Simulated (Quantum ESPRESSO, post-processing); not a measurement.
# Complex bands of LiZnF3 (cubic perovskite type) under compression and tension, part 4 of 4

Wanted: energy, gap and decay constants of LiZnF3 (cubic perovskite type) over a range of lattice constants.

Quantum ESPRESSO 7.5; plane-wave DFT, PBE, GBRV ultrasoft pseudopotentials.

So far. Step 6 (Ground state, a = 3.951 Å): The run needed 10 iterations to bring the estimated error under 1e-09 Ry.

The structure was built from a prototype and need not be the compound's stable phase.

### Step 10. Self-consistent run, a = 4.189 Å

Contents of a4.scf.in:

```
&control
  prefix = 'a4.scf'
  outdir = './out'
  pseudo_dir = './pseudo'
  calculation = 'scf'
  tprnfor = .true.
/
&system
  ibrav = 0
  nat = 5
  ntyp = 3
  ecutwfc = 40
  ecutrho = 200
  occupations = 'fixed'
  nbnd = 26
/
&electrons
  conv_thr = 1e-09
  mixing_beta = 0.6
  electron_maxstep = 120
/
ATOMIC_SPECIES
  Li  6.9400  li_pbe_v1.4.uspp.F.UPF
  F   18.9984  f_pbe_v1.4.uspp.F.UPF
  Zn  65.3800  zn_pbe_v1.uspp.F.UPF
CELL_PARAMETERS angstrom
  4.18900000000000 0.00000000000000 0.00000000000000
  0.00000000000000 4.18900000000000 0.00000000000000
  0.00000000000000 0.00000000000000 4.18900000000000
ATOMIC_POSITIONS crystal
  Li  0.000000000000 0.000000000000 0.000000000000
  F   0.500000000000 0.500000000000 0.000000000000
  Zn  0.500000000000 0.500000000000 0.500000000000
  F   0.500000000000 0.000000000000 0.500000000000
  F   0.000000000000 0.500000000000 0.500000000000
K_POINTS automatic
  6 6 6 0 0 0
```

The run is started by

```
$ OMP_NUM_THREADS=1 mpirun -n 2 pw.x -nk 2 -in a4.scf.in > a4.scf.out
```

What it wrote:

```text
[banner, memory and clock lines left out]
Program PWSCF v.7.5 starts
[...]
Message from routine setup:
[...]
number of electrons       =        44.00
     number of Kohn-Sham states=           26
     kinetic-energy cutoff     =      40.0000  Ry
     charge density cutoff     =     200.0000  Ry
[...]
number of k points=    20
[...]
Dense  grid:    23703 G-vectors     FFT dimensions: (  36,  36,  36)
[...]
Starting wfcs are   30 randomized atomic wfcs
[...]
estimated scf accuracy    <       0.78801617 Ry
[...]
estimated scf accuracy    <       0.69559358 Ry
[...]
estimated scf accuracy    <       0.01145951 Ry
[...]
estimated scf accuracy    <       0.00644769 Ry
[...]
estimated scf accuracy    <       0.00097645 Ry
[...]
estimated scf accuracy    <       0.00010555 Ry
[...]
estimated scf accuracy    <       0.00000811 Ry
[...]
estimated scf accuracy    <       0.00000134 Ry
[...]
highest occupied, lowest unoccupied level (ev):     1.1675    4.3038
!    total energy              =    -622.23850175 Ry
     estimated scf accuracy    <          7.4E-10 Ry
[...]
one-electron contribution =    -619.29933891 Ry
     hartree contribution      =     323.32702246 Ry
     xc contribution           =     -73.74015548 Ry
     ewald contribution        =    -252.52602982 Ry
     convergence has been achieved in   9 iterations
[...]
Total force =     0.000000     Total SCF correction =     0.000000
[...]
```

It took 4.2 s on 2 MPI ranks of AMD EPYC 9R45, shared host; peak memory 0.22 GiB.

This step gave:

| Item | Value |
| --- | --- |
| free energy | -8465.9861 eV |
| valence top, on the run's zero | 1.168 eV |
| conduction bottom, on the run's zero | 4.304 eV |
| gap by band count | 3.136 eV |

### Step 11. Complex bands with pwcond.x, a = 4.189 Å

Contents of a4.cbs.in:

```
&inputcond
  outdir = './out'
  prefixl = 'a4.scf'
  band_file = 'a4.cbs'
  ikind = 0
  ewind = 4.0
  epsproj = 1e-05
  nz1 = 7
  energy0 = 9.45
  denergy = -0.35
/
3
  0.00000000 0.00000000 1.00000000
  0.50000000 0.00000000 1.00000000
  0.50000000 0.50000000 1.00000000
31
```

The run is started by

```
$ OMP_NUM_THREADS=1 mpirun -n 2 pwcond.x -in a4.cbs.in > a4.cbs.out
```

What it wrote:

```text
[banner, memory and clock lines left out]
Program PWCOND v.7.5 starts
[citation notice left out]

[...]
./out/a4.scf.save/

     IMPORTANT: XC functional enforced from input :
     Exchange-correlation= PBE
                           (   1   4   3   4   0   0   0)
     Any further DFT definition will be discarded
     Please, verify this is what you really want

     Reading collected, re-writing distributed wavefunctions

===== INPUT FILE containing the left lead =====

     GEOMETRY:

     lattice parameter (alat)  =       7.9161  a.u.
[...]
Right moving states:
   k1(2pi/a)   k2(2pi/a)   E-Ef (eV)
   0.2713777  -0.0000000  -0.7000000
 Left moving states:
   k1(2pi/a)   k2(2pi/a)   E-Ef (eV)
  -0.2713778  -0.0000000  -0.7000000

---  E-Ef =   -1.0500000  k =    0.5000000   0.5000000
---  ie =         31  ik =          3
 Nchannels of the left tip =            3
 Right moving states:
   k1(2pi/a)   k2(2pi/a)   E-Ef (eV)
   0.2148191  -0.0000000  -1.0500000
   0.3267699  -0.0000000  -1.0500000
   0.3267699  -0.0000000  -1.0500000
 Left moving states:
   k1(2pi/a)   k2(2pi/a)   E-Ef (eV)
  -0.2148193  -0.0000000  -1.0500000
  -0.3267699  -0.0000000  -1.0500000
  -0.3267699  -0.0000000  -1.0500000

[...]
```

Elapsed: 43 s, on 2 MPI ranks; peak memory 0.16 GiB; 86 s of CPU time.

K across = (0, 0) in the cell's reciprocal vectors; values within 0.0025 1/Å of each other count once, columns are sorted by size at each energy, a dash where no further value was kept. Im kz of the slowest decaying states against energy, zero at the highest filled level of the SCF mesh:

| energy (eV) | decay 1 (Å⁻¹) | decay 2 (Å⁻¹) | decay 3 (Å⁻¹) |
| --- | --- | --- | --- |
| -1.05 | 0.337 | 0.575 | 0.606 |
| -0.70 | 0.411 | 0.729 | 0.734 |
| 0.00 | 0.456 | 0.856 | 1.03 |
| 0.35 | 0.456 | 0.891 | 1.11 |
| 1.05 | 0.429 | 0.934 | 1.16 |
| 1.40 | 0.405 | 0.948 | 1.10 |
| 2.10 | 0.332 | 0.964 | 0.995 |
| 2.45 | 0.277 | 0.958 | 0.968 |
| 2.80 | 0.199 | 0.923 | 0.97 |
| 3.50 | 0.857 | 0.966 | 1.21 |
| 3.85 | 0.824 | 0.962 | 1.21 |
| 4.55 | 0.75 | 0.949 | 1.19 |
| 4.90 | 0.71 | 0.94 | 1.19 |
| 5.60 | 0.025 | 0.615 | 0.919 |
| 5.95 | 0.102 | 0.558 | 0.906 |
| 6.30 | 0.109 | 0.491 | 0.892 |
| 7.00 | 0.291 | 0.859 | 1.06 |
| 7.35 | 0.841 | 1.02 | 1.16 |
| 8.05 | 0.168 | 0.799 | 0.95 |
| 8.40 | 0.169 | 0.776 | 0.913 |
| 9.10 | 0.115 | 0.723 | 0.83 |
| 9.45 | 0.238 | 0.692 | 0.78 |

### Step 12. The series side by side

Energy, gap and decay by lattice constant:

| a (Å) | energy over the lowest (eV a cell) | gap on the mesh (eV) | slowest κ at mid-gap (1/Å) | at k across | peak of κ at the zone centre (1/Å) |
| --- | --- | --- | --- | --- | --- |
| 3.714 | 1.107 | 3.00 | 0.415 | (1/2, 1/2) | - |
| 3.833 | 0.377 | 3.11 | 0.428 | the zone centre | - |
| 3.951 | 0.044 | 3.17 | 0.417 | the zone centre | - |
| 4.070 | 0.000 | 3.18 | 0.405 | the zone centre | - |
| 4.189 | 0.171 | 3.14 | 0.390 | the zone centre | - |

### Step 13. By hand

Through 10 Å of barrier T ∝ exp(−2κd) is exp(−20 × 0.415) = 0.00025 at a = 3.714 Å and exp(−20 × 0.390) = 0.00041 at 4.189 Å, interfaces aside.

### Step 14. What came out

```yaml
lattice_constant_of_least_energy: 4.030 Å
at_a_3p714_a_gap_slowest_decay_at_mid_gap: 3.00 eV, 0.415 1/Å
at_a_3p833_a_gap_slowest_decay_at_mid_gap: 3.11 eV, 0.428 1/Å
at_a_3p951_a_gap_slowest_decay_at_mid_gap: 3.17 eV, 0.417 1/Å
at_a_4p070_a_gap_slowest_decay_at_mid_gap: 3.18 eV, 0.405 1/Å
at_a_4p189_a_gap_slowest_decay_at_mid_gap: 3.14 eV, 0.390 1/Å
```

In words: At a = 4.070 Å, the point nearest the energy minimum, the gap is 3.18 eV and the slowest state decays with κ = 0.405 1/Å at mid-gap (PBE, GBRV ultrasoft). A third-order Birch-Murnaghan fit puts the least energy at a = 4.030 Å. As the lattice grows from 3.71 to 4.19 Å the gap changes direction (3.00 to 3.14 eV) and the slowest decay at mid-gap changes direction (0.415 to 0.390 1/Å). The slowest decay moves between points: (1/2, 1/2) at 3.71 Å, the zone centre at 3.83 Å, the zone centre at 3.95 Å, the zone centre at 4.07 Å and the zone centre at 4.19 Å. In a two-band model κ at mid-gap is 0.5123 √(m* E_g/4) with m* in electron masses; the values here ask for m* of 0.74 to 0.90, while κ/E_g runs from 0.124 to 0.138 1/(Å eV). κ at mid-gap is interpolated between grid points. Where the gap is indirect this mass is a fitting number, not a band mass. The cubic structure is imposed; its stability was not tested, and many such compounds tilt or take other structures. Only three points across the current were solved, and the gap is that of the SCF mesh. A semilocal gap is too small, and so are decay constants deep inside it.

[Logs are printed without paths, hosts, clocks, repeated set-up lines and the standing remarks that a program may print on its own settings, such as how far it seeks lower states.]

[Hosts, paths, dates, database ids (printed as entryN), source tags and the programs' standing remarks are cut or masked in the printed files.]

[Maps of the electrostatic potential energy from the unnamed code leave out the sawtooth potential of an applied field or a dipole correction, so their vacuum need not be flat; planar profiles and work functions include it.]
